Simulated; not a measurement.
C2H5O2, SMILES O[CH]CO, multiplicity 2.

Geometry optimised at B3LYP-D3(BJ)/def2-SVP. The isomer is the one that the SMILES or the coordinates give; other isomers of the formula were not compared. One conformer was computed; it need not be the lowest.

Two levels are set side by side: PBE/def2-SVPD and PBE0/def2-SVPD. Energy differences of separate SCF runs at the same geometry; the states with an electron removed or added have multiplicity 1 and 1. Differences are taken from unrounded values.

```json
[
 {"quantity": "vertical ionisation energy (eV)", "PBE0": "7.99", "PBE": "7.73", "PBE minus PBE0": "-0.26"}
]
```
